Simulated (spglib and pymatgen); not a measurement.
**TmAgSn: one structure**

Space group P-62m (No. 189); a = b = 7.304 Å, c = 4.444 Å, α = β = 90.00°, γ = 120.00°

```tsv
atom	site	symmetry	x	y	z
Tm	3f	m2m	0.0000	0.4303	0.0000
Ag	3g	m2m	0.2463	0.2463	0.5000
Sn	2d	-6..	0.3333	0.6667	0.5000
Sn	1a	-62m	0.0000	0.0000	0.0000
```

Task: List the spots of the zero-order Laue zone for the beam along [210].

Result: one of each Friedel pair, out to 0.85 1/Å (kinematic intensities, thin crystal, no double diffraction; above 0.5 % of the strongest):

| hkl | g (1/Å) | d (Å) | I (%) |
|---|---|---|---|
| 1 -2 0 | 0.274 | 3.652 | 1.9 |
| 1 -2 1 | 0.354 | 2.822 | 25 |
| 1 -2 -1 | 0.354 | 2.822 | 25 |
| 002 | 0.450 | 2.222 | 100 |
| 1 -2 2 | 0.527 | 1.898 | 0.5 |
| 1 -2 -2 | 0.527 | 1.898 | 0.5 |
| 2 -4 0 | 0.548 | 1.826 | 9.7 |
| 2 -4 1 | 0.592 | 1.689 | 1.3 |
| 2 -4 -1 | 0.592 | 1.689 | 1.3 |
| 2 -4 2 | 0.709 | 1.411 | 5.9 |
| 2 -4 -2 | 0.709 | 1.411 | 5.9 |
| 1 -2 3 | 0.728 | 1.373 | 7.9 |
| 1 -2 -3 | 0.728 | 1.373 | 7.9 |
| 3 -6 0 | 0.821 | 1.217 | 9.0 |
| 3 -6 1 | 0.852 | 1.174 | 1.1 |
| 3 -6 -1 | 0.852 | 1.174 | 1.1 |

Coordinates from mp-2990 of the Materials Project (computed, not measured). By spglib and pymatgen, symprec 0.01 Å.
